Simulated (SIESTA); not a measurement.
SIESTA 5.4.2, DFT, PBE, numerical atomic orbitals DZP, PseudoDojo PBE standard norm-conserving (rewritten from UPF to PSML): VBr2O, atoms displaced (from the phase in space group 2, mp-27713), 4 atoms, spin-polarised from a ferromagnetic start (2 μB on V). Basis and mesh were picked for this test and aren't claimed converged.

* **cell**: 3.60, 3.67, 7.03 Å; 75.1, 75.7, 90°
* **distance to the nearest atom**: 1.73 to 2.56 Å
* **task**: scf
* **k mesh**: 6×6×4
* **PAO.BasisSize**: DZP
* **PAO.EnergyShift**: 0.01 Ry
* **MeshCutoff**: 300 Ry
* **ElectronicTemperature**: 300 K
* **MaxSCFIterations**: 200
* **SCF.DM.Tolerance**: 0.0001
* **Spin**: polarized
* **Diag.ParallelOverK**: true
* **SolutionMethod**: diagon (default)
* **Diag.Algorithm**: Divide-and-Conquer (default)
* **SCF.H.Tolerance**: 0.001 eV (default)
* **k-points (for each spin)**: 89
* **basis orbitals**: 58
* **electrons**: 33
* **real-space mesh**: 40×40×72

Settings of this run: SCF.Mixer.Method = Pulay, SCF.Mixer.Weight = 0.01, SCF.Mixer.History = 6, SCF.Mixer.Variant = stable, SCF.Mixer.Restart = 0, SCF.Mix = Hamiltonian, SCF.Mix.Spin = all; 2 ranks.

| iteration | FreeEng (eV) | dDmax | dHmax (eV) |
|---|---|---|---|
| 1 | -3303.771653 | 0.845459 | 19.482781 |
| 2 | -3304.569112 | 0.012224 | 18.780523 |
| 3 | -3307.002151 | 0.250141 | 16.275489 |
| 4 | -3283.574374 | 0.182403 | 31.361689 |
| 5 | -3284.736824 | 0.009316 | 30.829166 |
| 6 | -3312.706946 | 0.254148 | 10.442053 |
| 7 | -3315.226855 | 0.060358 | 5.227067 |
| 8 | -3315.544590 | 0.059239 | 3.375447 |
| 9 | -3314.523633 | 0.086078 | 6.588113 |
| 10 | -3315.210860 | 0.018159 | 4.633987 |
| 11 | -3315.512120 | 0.015814 | 3.578504 |
| 12 | -3315.824582 | 0.024786 | 0.245460 |
| 13 | -3315.830658 | 0.005161 | 0.158537 |
| 14 | -3315.822505 | 0.005929 | 0.586202 |
| … | … | … | … |
| 24 | -3315.833695 | 0.004973 | 0.016073 |
| 25 | -3315.833699 | 0.000117 | 0.015160 |
| 26 | -3315.833716 | 0.000468 | 0.011282 |
| 27 | -3315.833717 | 0.000019 | 0.011294 |
| 28 | -3315.833724 | 0.000219 | 0.009533 |
| 29 | -3315.833725 | 0.000018 | 0.009235 |
| 30 | -3315.833736 | 0.000697 | 0.005982 |
| 31 | -3315.833737 | 0.000046 | 0.005855 |
| … | … | … | … |
| 39 | -3315.833745 | 0.000027 | 0.004759 |
| 40 | -3315.833748 | 0.000180 | 0.004166 |
| 41 | -3315.833748 | 0.000006 | 0.004101 |
| 42 | -3315.833749 | 0.000098 | 0.001699 |
| 43 | -3315.833749 | 0.000005 | 0.001643 |
| 44 | -3315.833749 | 0.000147 | 0.001077 |
| 45 | -3315.833749 | 0.000010 | 0.001062 |
| 46 | -3315.833749 | 0.000048 | 0.000948 |

It converged after 46 SCF iterations.

**Question.** The cycle is slow. Which setting should be changed?

**Answer.** This is not unique; one that fits is SCF.Mixer.Weight = 0.5 (14 SCF iterations) or SCF.Mixer.Weight = 0.25 (16 SCF iterations) or SCF.Mixer.Weight = 0.35 (16 SCF iterations), all else kept. The other changes of this size gave: SCF.Mixer.Weight = 0.15 (20); SCF.Mixer.Weight = 0.05 (27). The first change moves the result by: energy equal as printed, forces (largest component) 0.17 meV/Å, pressure under 0.001 GPa, site moments under 0.001 μB. Counts are of single runs.
